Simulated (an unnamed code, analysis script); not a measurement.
# Energy of a turned moment in VS2

Aim: the energy that it costs to turn one moment of VS2 against the others.

Calculated with the unnamed code; LDA with U = 3.2 eV on V d, PAW set soft_2 (files made for PBE).

### 1. The starting structure

Symmetry: P-1, No. 2, triclinic system. The conventional cell has a = 3.265 Å, b = 3.265 Å, c = 11.259 Å, α = 83.40°, β = 88.10°, γ = 60.00°. V has 6 S at 2.36 Å nearest. Nearest to S lie 3 V at 2.36 Å. Farther neighbours and most contacts between anions are not listed.

The cell comes from the Materials Project, a database of computed structures, and the real compound, where it exists, may take another one.

The cell of this run holds 6 atoms, 2 of them with a starting moment; values «a cell» refer to the cell of the run in question.

### 2. Two spin channels first

The work starts on two spin channels, which tell the size of the moments.

input.yaml

```yaml
crystal:
  lattice:
    - [3.2645132234, 0.0, 0.0]
    - [3.2645083728, 5.6543492318, 0.0]
    - [0.3728303126, 1.2786148785, 11.1801483656]
  atoms:
    - { symbol: V, position: [0.5, 0.0, 0.5], spin: 2.0 }
    - { symbol: V, position: [0.5, 0.5, 0.5], spin: -2.0 }
    - { symbol: S, position: [0.84759941, 0.1378266, 0.62743471] }
    - { symbol: S, position: [0.84759941, 0.6378266, 0.62743471] }
    - { symbol: S, position: [0.15240059, 0.3621734, 0.37256529] }
    - { symbol: S, position: [0.15240059, 0.8621734, 0.37256529] }
magnetization:
  spin_polarized: true
kpoints:
  mp_grid: { grid: [5, 3, 2] }
hamiltonian:
  xc: lda
  hubbard: { sites: [{ species: V, l: d, u_eff: 3.2 }] }
scf:
  occupations: { method: fermi_dirac, width: 0.05 }
  max_iter: 120
  convergence: { dr2_threshold: 1.0e-08 }
output:
  write_density: true
  write_potential: true
  elf: true
  volumetric_format: npy
```

Launch:

```sh
dft run input.yaml --threads 4 --pin off --max-ram 8192MiB --backend cpu --events-out ev --progress --plain --runs-dir out
```

Numbers of over 12 decimals in the logs are rounded to 6 here.

The log of the run:

```text
V: projections on atomic orbitals take those of the free atom [Ne] 3s2 3p6 3d3 4s2, of charge +0.00 (hamiltonian.pseudopotentials.projection_atoms); the dataset's partial waves leave at most 5.8e-7 of an orbital's norm unspanned inside its sphere
S: projections on atomic orbitals take those of the free atom [Ne] 3s2 3p4, of charge +0.00 (hamiltonian.pseudopotentials.projection_atoms); the dataset's partial waves leave at most 1.6e-7 of an orbital's norm unspanned inside its sphere
Engine: dft, x86_64-unknown-linux-gnu
Pseudopotentials: kind: paw
Pseudopotential: V, paw, valence charge 13, recommended cutoff 420 eV (normal), V.paw
Pseudopotential: S, paw, valence charge 6, recommended cutoff 420 eV (normal), S.paw
Functional definition: SPW92
  exchange = slater_x
  correlation = pw_c
Crystal: 6 atoms, lattice volume = 206.371 Å³
Basis set: ecut = 420 eV, 4053 PW (Γ)
Bands: 33, of which v1, the nominal top of the filled ones, is band 25 counted from 1 (24 counted from 0)
Symmetry: 2 space group operations
Space group: P-1 (ITA 2), of the structure as read, at distance tolerance 5.9e-5 Å
Magnetic group: BNS 2.7 (UNI 7), of the structure as read, at distance tolerance 5.9e-5 Å
k-points: 16 of 30
Non-local potential: V, projectors of the file, l = 0: 3, l = 1: 2, l = 2: 3, l = 3: 1
Non-local potential: S, projectors of the file, l = 0: 2, l = 1: 2, l = 2: 2
PAW form: soft (Blöchl's): semilocal exchange-correlation on the pseudo side does not see the compensation charge
PAW frozen core: V, regenerated for the run's functional, and the local potential with it (the file was generated under x = pbe(κ = 0.804, μ = 0.219515), c = pbe(β = 0.066725))
PAW frozen core: S, regenerated for the run's functional, and the local potential with it (the file was generated under x = pbe(κ = 0.804, μ = 0.219515), c = pbe(β = 0.066725))
PAW one-centre angular grid: V, 590 points (default); XC on 64 Gauss nodes
PAW one-centre angular grid: S, 110 points (default); XC on 64 Gauss nodes
Initial density: superposition of atomic densities (neutral atoms: chi_scale 0, normalization atom)
Starting moments: Σ|m| = 4 μB on 2 of 6 sites
Starting magnetic order: antiferromagnet; a translation exchanges its spin sublattices: spin-degenerate at every k-point
Initial wavefunctions: pseudopotential atomic-orbital guess
Functional: x = slater, c = lda
the translation (0, 0.5, 0) carries every atom to within crystal.symmetry.tolerance of an atom of its element with the starting moment reversed, but both spin channels are solved: the dense FFT box has an odd point count along it
SCF iter   1: F=—  HF=-9197.749476 eV  |F-HF|=—  |Δ(HF+E_count)|=         —  Δρ=3.53e-2 (↑3.53e-2 ↓3.53e-2)  dr2=6.04e0  dr2_m=1.14e0  M=0.000 μB ∫|m|=3.049 μB  β_m=0.30  ethr=3.10e-3  ⟨swp⟩=8.9  Hψ=5421  notcnv=0  defer=12
preconditioner: auto → none  [metal: Δε(μ)=0.047 eV  Ē_g=7.646 eV  σ=0.050 eV  W_gap=0.23  n_scr=26 (ndim 8)  ℏωp=15.1 eV  f_vac=0.440  D(μ)=5.79/eV (n_scr^D=40)  sad-step TF]
SCF iter   2: F=—  HF=-9197.264619 eV  |F-HF|=—  |Δ(HF+E_count)|=   4.85e-1  Δρ=1.48e-2 (↑1.48e-2 ↓1.48e-2)  dr2=2.80e0  dr2_m=1.76e-1  M=-0.000 μB ∫|m|=3.643 μB  β_m=0.30  ethr=3.10e-3  ⟨swp⟩=3.1  Hψ=2297  notcnv=0  defer=32
SCF iter   3: F=—  HF=-9197.138174 eV  |F-HF|=—  |Δ(HF+E_count)|=   1.26e-1  Δρ=1.65e-2 (↑1.64e-2 ↓1.65e-2)  dr2=1.38e0  dr2_m=2.74e-1  M=0.002 μB ∫|m|=3.246 μB  β_m=0.30  ethr=3.10e-3  ⟨swp⟩=3.0  Hψ=1967  notcnv=0  defer=32
SCF iter   4: F=—  HF=-9197.074015 eV  |F-HF|=—  |Δ(HF+E_count)|=   6.42e-2  Δρ=7.78e-3 (↑7.78e-3 ↓7.67e-3)  dr2=6.32e-2  dr2_m=8.65e-2  M=-0.003 μB ∫|m|=3.387 μB  β_m=0.30  ethr=2.76e-3  ⟨swp⟩=2.0  Hψ=1464  notcnv=0  defer=32
SCF iter   5: F=—  HF=-9197.158588 eV  |F-HF|=—  |Δ(HF+E_count)|=   8.46e-2  Δρ=5.61e-3 (↑5.03e-3 ↓5.61e-3)  dr2=5.09e-2  dr2_m=4.42e-2  M=0.036 μB ∫|m|=3.416 μB  β_m=1.00  ethr=1.26e-4  ⟨swp⟩=2.8  Hψ=2110  notcnv=0  defer=40
SCF iter   6: F=—  HF=-9197.238208 eV  |F-HF|=—  |Δ(HF+E_count)|=   7.96e-2  Δρ=3.29e-3 (↑2.30e-3 ↓3.29e-3)  dr2=5.71e-2  dr2_m=4.25e-3  M=-0.037 μB ∫|m|=3.413 μB  β_m=0.30  ethr=1.02e-4  ⟨swp⟩=2.5  Hψ=1445  notcnv=0  defer=40
SCF iter   7: F=—  HF=-9197.275489 eV  |F-HF|=—  |Δ(HF+E_count)|=   3.73e-2  Δρ=2.21e-3 (↑2.21e-3 ↓1.85e-3)  dr2=5.91e-3  dr2_m=4.86e-3  M=-0.013 μB ∫|m|=3.353 μB  β_m=0.30  ethr=1.02e-4  ⟨swp⟩=2.4  Hψ=1572  notcnv=0  defer=40
Mixer restart at iter 7: flushing history
spin-set hold released at iteration 7 (site moments contracting): the magnetisation degrees of freedom join the quasi-Newton model from the next iteration; the mixer history was flushed
SCF iter   8: F=—  HF=-9197.307132 eV  |F-HF|=—  |Δ(HF+E_count)|=   3.16e-2  Δρ=2.39e-3 (↑2.27e-3 ↓2.39e-3)  dr2=2.50e-2  dr2_m=4.69e-3  M=0.031 μB ∫|m|=3.351 μB  β_m=0.65  ethr=1.18e-5  ⟨swp⟩=2.1  Hψ=1790  notcnv=0  defer=40
SCF iter   9: F=—  HF=-9197.390177 eV  |F-HF|=—  |Δ(HF+E_count)|=   8.30e-2  Δρ=8.32e-3 (↑8.32e-3 ↓4.52e-3)  dr2=4.75e-1  dr2_m=2.36e-2  M=-0.133 μB ∫|m|=3.244 μB  β_m=0.22  ethr=1.18e-5  ⟨swp⟩=3.6  Hψ=2550  notcnv=0  defer=40  recentre
[...]
SCF iter  92: F=-9197.426086 eV  HF=-9197.426086 eV  |F-HF|=9.90e-10  |Δ(HF+E_count)|=  2.26e-10  Δρ=3.74e-7 (↑3.74e-7 ↓2.16e-7)  dr2=1.16e-9  dr2_m=3.71e-11  M=-0.118 μB ∫|m|=3.064 μB  β_m=1.00  ethr=2.80e-12  ⟨swp⟩=1.0  Hψ=2662  notcnv=0
Mixer restart at iter 92: flushing history
iter 93 met the thresholds in force, and the SCF goes on: an eigenvalue changes by 2.84 meV, over its tolerance of 1.00 meV (output.eigenvalues, Limitations)
SCF iter  93: F=-9197.426086 eV  HF=-9197.426086 eV  |F-HF|=1.83e-9  |Δ(HF+E_count)|=  2.29e-10  Δρ=4.21e-7 (↑4.21e-7 ↓2.57e-7)  dr2=1.99e-9  dr2_m=4.09e-11  M=-0.118 μB ∫|m|=3.064 μB  β_m=1.00  ethr=2.32e-12  ⟨swp⟩=1.0  Hψ=2662  notcnv=0  κ⁻¹=1.0e0(r=1)
SCF iter  94: F=-9197.426086 eV  HF=-9197.426086 eV  |F-HF|=1.46e-10  |Δ(HF+E_count)|=  2.82e-10  Δρ=1.84e-7 (↑1.84e-7 ↓5.89e-8)  dr2=1.71e-10  dr2_m=1.21e-11  M=-0.118 μB ∫|m|=3.064 μB  ethr=2.32e-12  ⟨swp⟩=1.0  Hψ=2628  notcnv=0
SCF 1 converged in 94 iterations: F = -9197.426086 eV  dr2 = 1.71e-10
  greatest PAW one-centre occupation: 1.000 electrons in one spin orbital (limit 2), on the V atom at site 0 (counted from 0), in its partial waves of l = 0
Initial density: read from a saved state, or passed on in memory by an earlier SCF of this step, an earlier step, the calling program or the single point that the run made first
Starting moments: Σ|m| = 4 μB on 2 of 6 sites; this step starts from the density that it was given
Initial wavefunctions: those read from a saved state, or passed on in memory by an earlier step or the calling program
the translation (0, 0.5, 0) carries every atom to within crystal.symmetry.tolerance of an atom of its element with the starting moment reversed, but both spin channels are solved: the run starts from a saved state that isn't shown to keep it, or this solve from the single point that its walk made first
iter 1 solved again at ethr=1.00e-12 eV; its pass at ethr=2.00e-6 eV (dr2=1.70e-10 eV) is discarded
SCF iter   1: F=—  HF=-9197.426086 eV  |F-HF|=—  |Δ(HF+E_count)|=         —  Δρ=1.83e-7 (↑1.83e-7 ↓5.86e-8)  dr2=1.70e-10  dr2_m=1.20e-11  M=-0.118 μB ∫|m|=3.064 μB  ethr=1.00e-12  ⟨swp⟩=1.0  Hψ=5640  notcnv=0
preconditioner: auto → Resta (q_TF=auto, 2.154 Å⁻¹)  ε∞=5.3  [insulator: Δε(μ)=0.233 eV  Ē_g=7.248 eV  σ=0.050 eV  W_gap=0.81  n_scr=26 (ndim 8)  ℏωp=15.1 eV  f_vac=0.454  D(μ)=0.70/eV (n_scr^D=2)  ε∞_Penn≈5.3  vacuum switching on, ρ_ref=3.8e-3 e/Å³]
spin=Collinear: Resta preconditioning applied to the charge; magnetization (m = ρ↑ − ρ↓) channel mixes plain (no charge-response kernel on spin).
SCF iter   2: F=—  HF=-9197.440170 eV  |F-HF|=—  |Δ(HF+E_count)|=   1.41e-2  Δρ=8.84e-3 (↑8.84e-3 ↓5.87e-3)  dr2=7.66e-1  dr2_m=2.31e-2  M=-0.321 μB ∫|m|=3.053 μB  ethr=2.00e-6  ⟨swp⟩=1.0  Hψ=6767  notcnv=0
preconditioner: auto → none  [metal: Δε(μ)=0.070 eV  Ē_g=7.300 eV  σ=0.050 eV  W_gap=0.33  n_scr=26 (ndim 8)  ℏωp=15.1 eV  f_vac=0.454  D(μ)=2.41/eV (n_scr^D=10)]
SCF iter   3: F=—  HF=-9197.424222 eV  |F-HF|=—  |Δ(HF+E_count)|=   1.59e-2  Δρ=8.25e-4 (↑8.25e-4 ↓4.29e-4)  dr2=5.53e-3  dr2_m=1.12e-4  M=-0.021 μB ∫|m|=3.102 μB  ethr=2.03e-6  ⟨swp⟩=1.0  Hψ=3478  notcnv=0
SCF iter   4: F=—  HF=-9197.426084 eV  |F-HF|=—  |Δ(HF+E_count)|=   1.86e-3  Δρ=7.97e-5 (↑7.87e-5 ↓7.97e-5)  dr2=6.21e-5  dr2_m=8.19e-7  M=-0.121 μB ∫|m|=3.063 μB  ethr=2.00e-6  ⟨swp⟩=1.0  Hψ=2690  notcnv=0
an SCF along what the orbitals of the run's state read of its open shells (or to have them read: on a GPU, or by another smearing), with the run's symmetry operations kept, reached no lower state that the run goes on to. This is no proof of a minimum
WARN: The output density's exchange-correlation potential varies sharply where the density is thin. Do not read a vacuum level from v_tot or v_xc, or from such a field of the output density. On a cell that repeats whose density bears no net charge and no dipole along the vacuum's axis use v_es (v_loc + v_h of the components); under efield.dipole_correction with no amplitude use v_es + v_field, which holds any externa [...]
SCF converged after 94 iterations
an eigenvalue changed by more than its tolerance at an iteration that met the thresholds in force, so the SCF went on 3 times, its first undamped step at iteration 92: the last check found none over its tolerance
Magnetization: -0.1180 μB (24.9410 up, 25.0590 down)
Absolute magnetization: 3.0639 μB (∫|ρ↑−ρ↓|, with the PAW one-centre terms)
Spin contamination: 1.3220 ħ² per cell (⟨S²⟩ above its minimum at these occupations)
Per-site moments (μB) at R_I (Å): [(1.142933, 0.974564), (-1.261294, 0.974564), (-0.019699, 0.974564), (0.030952, 0.974564), (0.030952, 0.974564), (-0.019699, 0.974564)]
Free energy (F): -9197.426086 eV
Harris-Foulkes:  -9197.426086 eV  (|F-HF|=1.46e-10)
Internal energy: -9197.418776 eV  (E = F + TS)
E sigma→0 (E₀):  -9197.422431 eV
Entropy (-TS):   -0.007310 eV (-1.218 meV/atom)
Fermi energy:    1.126125 eV
--- Per-component energies (eV) ---
  E_band       = -820.187165
  E_kinetic    = 1097.582673
  E_local      = -12691.733821  (includes V_loc(G=0)·N_el)
  E_nonlocal   = 35.512410
  E_hartree    = 5917.166249
  E_xc         = -642.489615
  E_vxc        = -679.081211  (∫ρ·V_xc dr)
  E_hubbard    = 5.718368  (on-site DFT+U / exact-exchange correction)
  E_vhub       = -0.454204  (the Hubbard potential's part of the band-sum identity)
  E_paw        = -4397.024352  (= ΣΔE_a)
  E_vpaw       = -416.345296  (= ΣTr[D̂ρ^β])
  E_aug_tail   = 0.000500  (compensation charges beyond the density's cutoff)
  E_ewald      = 1476.543723
  E_core_change = 1.305090  (= ΣΔE_core)
  E_smearing   = -0.007310  (= −TS)
  E_closure    = 0.000000  (closes the sum)
  Σ components = -9197.426086   (vs F -9197.426086, Δ=0.00e0)
--- Band table (eV; the first three rows and the last of 32) ---
  k-point 0 ↑: bands = [... 21 lower, 0.0706, 0.1227, 0.8099, 1.7528, 1.7709, 1.8908, 2.6555, 3.5423, ... 4 higher]
  k-point 1 ↑: bands = [... 21 lower, 0.0706, 0.1227, 0.8100, 1.7528, 1.7709, 1.8924, 2.6591, 3.5423, ... 4 higher]
  k-point 2 ↑: bands = [... 21 lower, -0.1812, 0.3025, 0.5484, 0.7626, 1.8314, 2.3813, 2.6135, 3.8086, ... 4 higher]
  k-point 15 ↓: bands = [... 21 lower, -0.7952, -0.4038, -0.2632, 0.5390, 1.3936, 2.5180, 3.2435, 3.6585, ... 4 higher]
Occupation matrices written to <dir>
```

The job ended after 41 s (4 threads of Intel Xeon 6975P-C (Granite Rapids), shared host; peak memory 0.98 GiB).

Spin moment in the atom's sphere by atom:

| atom | spin moment in the atom's sphere (μB) |
| --- | --- |
| V1 | 1.14 |
| V2 | -1.26 |
| S3 | -0.02 |
| S4 | 0.03 |
| S5 | 0.03 |
| S6 | -0.02 |

Tables count atoms from 1; parts of the log count from 0.

The run ends in an opposed order with unequal moments, with a net moment of -0.118 μB a cell. Only this order was typed.

Spin density in the cb plane at fractional x = 0.152, with atoms of S within 0.2 Å of it.

Values in e/Å³, 10 rows by 16 columns, each cell a mean:
```
 0.000  0.000  0.000  0.000 -0.002 -0.001 -0.011  0.001  0.016  0.003 -0.004 -0.001  0.000  0.000  0.000  0.000
 0.000  0.000  0.000  0.000 -0.004 -0.006 -0.001 -0.004  0.001  0.001 -0.001  0.000  0.000  0.000  0.000  0.000
 0.000  0.000  0.000  0.000 -0.001  0.003  0.000 -0.019 -0.025 -0.007  0.001  0.001  0.000  0.000  0.000  0.000
 0.000  0.000  0.000  0.000  0.000  0.001 -0.013 -0.066 -0.054 -0.012  0.003  0.002  0.000  0.000  0.000  0.000
 0.000  0.000  0.000  0.000  0.000  0.002 -0.005 -0.043 -0.028 -0.001  0.006  0.001  0.000  0.000  0.000  0.000
 0.000  0.000  0.000  0.000  0.002  0.005  0.015 -0.001 -0.016 -0.003  0.005  0.001  0.000  0.000  0.000  0.000
 0.000  0.000  0.000  0.000  0.004  0.007  0.005  0.005 -0.002 -0.001  0.001  0.000  0.000  0.000  0.000  0.000
 0.000  0.000  0.000  0.000  0.001  0.000  0.004  0.020  0.025  0.006 -0.001 -0.001  0.000  0.000  0.000  0.000
 0.000  0.000  0.000  0.000  0.000  0.000  0.009  0.056  0.053  0.012 -0.004 -0.003  0.000  0.000  0.000  0.000
 0.000  0.000  0.000  0.000  0.000  0.001  0.003  0.033  0.026  0.001 -0.007 -0.002  0.000  0.000  0.000  0.000
```
Columns run along c (11.3 Å), rows up along b (6.5 Å). Atoms in or near the plane, at fractional coordinates: S at (0.37, 0.36), S at (0.37, 0.86).

Valence density in the cb plane at fractional x = 0.152, with atoms of S within 0.2 Å of it. It is the smooth field of the valence electrons, not physical close to the nuclei.

Ten even steps from '_' (0.0 e/Å³) to '@' (1.1 e/Å³), each cell a mean:
```
________________..--##@@@@%%==::....::----::..__________________
________________..++@@##**@@**--............____________________
________________..==@@**--@@##--..______________________________
__________________--##@@@@@@**--....____________________________
__________________..--++##**==::..........______________________
____________________..::----::::::::::--::....__________________
______________________......::::----==++++--::__________________
____________________....::::::::----++****++::..________________
__________________..--======--::::--==++++==::..________________
________________..--##%%@@%%==::....::----::..__________________
________________..++@@##**@@**--............____________________
________________..++@@**--@@##--..______________________________
__________________--##@@@@@@**--....____________________________
__________________..--++##**==::..........______________________
____________________..::----::::::::::--::::..__________________
______________________......::::----==++++--::__________________
____________________....::::::::----++****++::..________________
__________________..--======::::::--==++++==::..________________
```
Columns run along c (11.3 Å), rows up along b (6.5 Å). Atoms in or near the plane, at fractional coordinates: S at (0.37, 0.36), S at (0.37, 0.86).

ELF in the cb plane at fractional x = 0.152, with atoms of S within 0.2 Å of it. It is the smooth field of the valence electrons, not physical close to the nuclei.

Ten even steps from '_' (0.00) to '@' (0.93), each cell a mean:
```
__________..==**%%@@@@%%%%%%##==..::==**####**++--..____________
__________::==##@@@@@@==::**%%**::..::--------::..______________
__________..==##@@@@@@--__++%%**--..____________________________
____________::++%%@@@@##++##%%**::....__________________________
______________::==##%%%%%%%%##==::..::::::::..__________________
__________________::==++****--....::++****++==::..______________
____________________....::::......::**%%%%%%##++--..____________
______________..::--======--......::##@@@@@@%%##++::____________
____________::==**##%%%%%%##==....::**%%%%%%%%##++::..__________
__________..==**%%@@@@%%##%%##--..::==**####**++--..____________
__________::==##@@@@@@==::**%%**::..::--------::..______________
__________..==##@@@@@@--__++%%**--..____________________________
____________::++%%@@@@##**##%%**::..____________________________
______________::==##%%%%%%%%##==::..::--::::..__________________
__________________::==++****--....::++****++==::..______________
____________________..::::::......::**%%%%%%##++--..____________
______________..::----====--......::**%%@@@@%%##++::____________
____________::==**##%%%%%%##==....::**%%%%%%%%##++--..__________
```
Columns run along c (11.3 Å), rows up along b (6.5 Å). Atoms in or near the plane, at fractional coordinates: S at (0.37, 0.36), S at (0.37, 0.86).

### 3. Denser mesh

Levels at the Fermi energy are partly filled, so moments and energy differences can hang on the k-mesh, and the state is solved again on a denser one.

input.yaml, the sections that differ from step 2:

```yaml
crystal:
  lattice:
    - [3.2645132234, 0.0, 0.0]
    - [3.2645083728, 5.6543492318, 0.0]
    - [0.3728303126, 1.2786148785, 11.1801483656]
  atoms:
    - { symbol: V, position: [0.5, 0.0, 0.5], spin: 1.14 }
    - { symbol: V, position: [0.5, 0.5, 0.5], spin: -1.26 }
    - { symbol: S, position: [0.84759941, 0.1378266, 0.62743471] }
    - { symbol: S, position: [0.84759941, 0.6378266, 0.62743471] }
    - { symbol: S, position: [0.15240059, 0.3621734, 0.37256529] }
    - { symbol: S, position: [0.15240059, 0.8621734, 0.37256529] }
kpoints:
  mp_grid: { grid: [14, 7, 4] }
basis:
  ecutwfc: 420.0
checkpoint:
  read: start
  write: ck
  compress: false
  write_wavefunctions: false
  write_every: 100000
# magnetization, hamiltonian, scf: as in step 2
# output: removed
```

The log of the run:

```text
[...]
Per-site moments (μB) at R_I (Å): [(1.241788, 0.974564), (-1.241790, 0.974564), (-0.035246, 0.974564), (0.035248, 0.974564), (0.035248, 0.974564), (-0.035246, 0.974564)]
Free energy (F): -9197.381047 eV
[...]
Internal energy: -9197.362281 eV  (E = F + TS)
E sigma→0 (E₀):  -9197.371664 eV
Entropy (-TS):   -0.018766 eV (-3.128 meV/atom)
Fermi energy:    1.225318 eV
[...]
Occupation matrices written to <dir>
[key lines of the parts left out:]
SCF converged after 50 iterations
Magnetization: 0.0000 μB (25.0000 up, 25.0000 down)
```

Wall time 4.7 min (4 threads); peak memory 5.4 GiB.

Spin moment in the atom's sphere by atom:

| atom | spin moment in the atom's sphere (μB) |
| --- | --- |
| V1 | 1.24 |
| V2 | -1.24 |
| S3 | -0.04 |
| S4 | 0.04 |
| S5 | 0.04 |
| S6 | -0.04 |

The run ends antiferromagnetic, with a net moment of 0 μB a cell, against -0.118 μB on the first mesh.

[end of part 1 of 2]

[Logs and program files are shortened in this print: banners, set-up blocks, solver, clock and traceback lines can be left out without a mark of their own.]

[Logs are printed without paths, hosts, clocks, repeated set-up lines and the standing remarks that a program may print on its own settings, such as how far it seeks lower states.]

[Hosts, paths, dates, database ids (printed as entryN), source tags and the programs' standing remarks are cut or masked in the printed files.]
